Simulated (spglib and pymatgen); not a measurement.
The cell below is in an arbitrary setting: basis, origin, orientation and order of atoms are not standard.

```yaml
crystal:
  lattice:
    - [5.66916, 0.00000, -5.66916]
    - [5.66916, 0.00000, 0.00000]
    - [5.66916, -5.66916, 5.66916]
  atoms:
    - { symbol: Na, position: [0.62529, 0.48051, 0.74037] }
    - { symbol: Na, position: [0.62529, 0.48051, 0.24037] }
    - { symbol: O, position: [0.12529, 0.98051, 0.49037] }
    - { symbol: O, position: [0.62529, 0.48051, 0.99037] }
    - { symbol: O, position: [0.62529, 0.98051, 0.49037] }
    - { symbol: O, position: [0.62529, 0.48051, 0.49037] }
    - { symbol: O, position: [0.12529, 0.48051, 0.49037] }
    - { symbol: O, position: [0.62529, 0.98051, 0.99037] }
    - { symbol: O, position: [0.12529, 0.48051, 0.99037] }
    - { symbol: O, position: [0.12529, 0.98051, 0.99037] }
    - { symbol: Pd, position: [0.37529, 0.48051, 0.99037] }
    - { symbol: Pd, position: [0.87529, 0.73051, 0.74037] }
    - { symbol: Pd, position: [0.37529, 0.23051, 0.74037] }
    - { symbol: Pd, position: [0.87529, 0.48051, 0.49037] }
    - { symbol: Pd, position: [0.12529, 0.23051, 0.24037] }
    - { symbol: Pd, position: [0.12529, 0.73051, 0.24037] }
```

**Question.** What is the symmetry of this crystal? Give space group, standard cell and sites.

**Answer.** Cubic, point group m-3m, Pearson symbol cP16; the primitive cell holds 16 atoms. Sites, in one of the equivalent choices of origin:

Space group Pm-3n (No. 223); a = b = c = 5.6692 Å, α = β = γ = 90.00°

| atom | site | symmetry | x | y | z |
|---|---|---|---|---|---|
| Na | 2a | m-3. | 0.0000 | 0.0000 | 0.0000 |
| Pd | 6c | -4m.2 | 0.0000 | 0.5000 | 0.2500 |
| O | 8e | .32 | 0.2500 | 0.2500 | 0.2500 |

Coordinates from mp-13285 of the Materials Project (computed, not measured). By spglib and pymatgen, symprec 0.01 Å.
